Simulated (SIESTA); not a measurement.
Converging shifted k-point meshes: PbS (I4mm, 2 atoms in the cell)

```xyz
2
Lattice="0.0000 2.9552 2.9552 2.9552 0.0000 2.9552 2.9552 2.9552 0.0000" Properties=species:S:1:pos:R:3 pbc="T T T"
Pb     0.0000     0.0000     0.0500
S      2.9552     2.9552     2.9552
```

Level of theory: SIESTA with GGA PBEsol, numerical atomic orbitals TZP, PseudoDojo PBEsol standard norm-conserving potentials (rewritten from UPF to PSML).

Base settings: XC.functional = GGA; XC.authors = PBEsol; potentials = PseudoDojo PBEsol standard; PAO.BasisSize = TZP; PAO.EnergyShift = 0.01 Ry; MeshCutoff = 300 Ry; kgrid.MonkhorstPack = 7 7 7; OccupationFunction = FD; ElectronicTemperature = 20 meV; MaxSCFIterations = 150.

Shifted meshes do not hold Γ, so a gap read on them misses any band edge there.

Only quantities that move along the ladder and can be compared are tabulated.

Core times come from one kind of shared machine, to one figure; runs under 30 s give none.

The starting cell has typed, rounded lattice constants, without a prior relaxation at this level. Its lattice was rescaled by up to half a per cent. One atom was moved a little off its site on purpose. Spin-orbit coupling is off. Values carry the incompleteness of an atom-centred basis.

```csv
kgrid.MonkhorstPack,free energy less the last step's (meV/atom),pressure (GPa),largest difference of a force vector from the last step's (eV/Å),gap on the mesh (eV),core time / last (rough)
2 2 2 shifted by 0.5 0.5 0.5,-282.47,-3.22,0.080,3.672,–
3 3 3 shifted by 0.5 0.5 0.5,50.78,0.24,0.083,0.392,–
4 4 4 shifted by 0.5 0.5 0.5,-10.11,-0.48,0.016,1.666,–
5 5 5 shifted by 0.5 0.5 0.5,1.57,-0.32,0.017,0.389,0.08
6 6 6 shifted by 0.5 0.5 0.5,-0.26,-0.35,0.005,1.127,0.08
7 7 7 shifted by 0.5 0.5 0.5,0.03,-0.34,0.005,0.386,0.10
8 8 8 shifted by 0.5 0.5 0.5,-0.03,-0.34,0.001,0.879,0.08
9 9 9 shifted by 0.5 0.5 0.5,0.03,-0.34,0.002,0.385,0.2
10 10 10 shifted by 0.5 0.5 0.5,-0.02,-0.34,0.000,0.734,0.2
11 11 11 shifted by 0.5 0.5 0.5,0.01,-0.34,0.001,0.385,0.2
13 13 13 shifted by 0.5 0.5 0.5,0.00,-0.34,0.000,0.385,0.3
15 15 15 shifted by 0.5 0.5 0.5,0.00,-0.34,0.000,0.385,0.4
19 19 19 shifted by 0.5 0.5 0.5,0.00,-0.34,0.000,0.385,0.7
21 21 21 shifted by 0.5 0.5 0.5,0.00,-0.34,0.000,0.385,1
```

Coarsest kgrid.MonkhorstPack that holds the forces within 0.02 eV/Å of the last step, with all finer ones: 4 4 4 shifted by 0.5 0.5 0.5; the step before is off by 0.083 eV/Å.

Coarsest kgrid.MonkhorstPack that holds the pressure within 0.05 GPa of the last step, with all finer ones: 5 5 5 shifted by 0.5 0.5 0.5, at about 0.08 of the last step's time; the step before is off by 0.14 GPa.

The gap on the mesh jumps up and down from mesh to mesh; it is no smooth measure of convergence.
